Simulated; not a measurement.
## Habitual settings against a tight run: LuTlS2 (P1, 4 atoms in the cell)

Self-consistent single point.

```
LuTlS2
1.0
    1.95996     1.13159     7.50158
   -1.95996     1.13159     7.50158
    0.00000    -2.26317     7.50158
Lu Tl S
1 1 2
Cartesian
  0.01165  -0.01708   0.07164
 -0.01360  -0.00713  11.20276
 -0.04163   0.02880  16.45730
  0.04357  -0.00459   6.02539
```

Method: PBEsol, default PAW files made with PBE (plane waves).

Base settings: basis.ecutwfc = 420 eV; kpoints.mp_grid.grid = 5 5 5; hamiltonian.xc = pbesol; hamiltonian.pseudopotentials = {kind: paw} (the program's default PAW files); scf.occupations.method = fixed.

Tight run (finer mesh or higher cutoff; not a proven limit): basis.ecutwfc: 420 eV → 590 eV; kpoints.mp_grid.grid: 5 5 5 → 7 7 7; scf.convergence.dr2_threshold: default (1e-07 eV) → 1e-09 eV. It gave top of the valence band (on the code's own zero) 8.83 eV; gap on the k-point mesh 1.19 eV; pressure -1.83 GPa; largest force (vector length) 1.030 eV/Å.

Quick runs, as changes from the base:
- A: the base itself
- B: basis.ecutwfc: 420 eV → 250 eV; kpoints.mp_grid.grid: 5 5 5 → 1 1 1; kpoints.mp_grid.shift: default → 0.5 0.5 0.5
- C: basis.ecutwfc: 420 eV → 295 eV; kpoints.mp_grid.grid: 5 5 5 → 4 4 4; hamiltonian.xc: pbesol → lda; kpoints.mp_grid.shift: default → 0.5 0.5 0.5; scf.convergence.dr2_threshold: default (1e-07 eV) → 0.0001 eV [LDA (PW92)]
- D: kpoints.mp_grid.grid: 5 5 5 → 4 4 4
- E: kpoints.mp_grid.grid: 5 5 5 → 3 3 3; hamiltonian.xc: pbesol → hse06 [HSE06]

Dashes: energy of C, E, another energy zero; count of E, another kind of functional, whose work the count does not hold.

Gaps are read on each run's own mesh, which may miss the band edges.

† marks runs with another functional, U, potentials or spin treatment: their distance from the tight run is not a convergence error alone.

The count of work is k-points × plane waves × bands × iterations; it is no time. 

Pressures in the table are the program's without its Pulay estimate, at a fixed set of plane waves; the tight run's value above holds the estimate.

The starting cell comes from a database of computed structures (which also holds hypothetical and non-ambient phases and stackings), without a prior relaxation at this level. Its atoms were displaced at random from the sites of space group no. 166. Spin-orbit coupling is off. In the base run, forces exceed 1 eV/Å.

| run | energy less tight (meV/atom) | pressure less tight (GPa) | largest miss in a force vector (eV/Å) | gap on the mesh less tight (eV) | count of work / tight |
|---|---|---|---|---|---|
| A | 2.7 | 0.02 | 0.004 | 0.148 | 0.18 |
| B | 1996.5 | -12.71 | 3.990 | 0.412 | 0.0016 |
| C† | – | -4.79 | 0.083 | 0.128 | 0.041 |
| D | 6.7 | 0.07 | 0.007 | -0.155 | 0.10 |
| E† | – | 3.11 | 0.122 | 1.479 | – |

Among the runs at the tight run's level, the energy misses run from 2.7 to 1996.5 meV/atom.

Left out of this page: 2 runs of the series outside the window shown, repeating another row's setting, or not comparable.

Keys are those of the program.
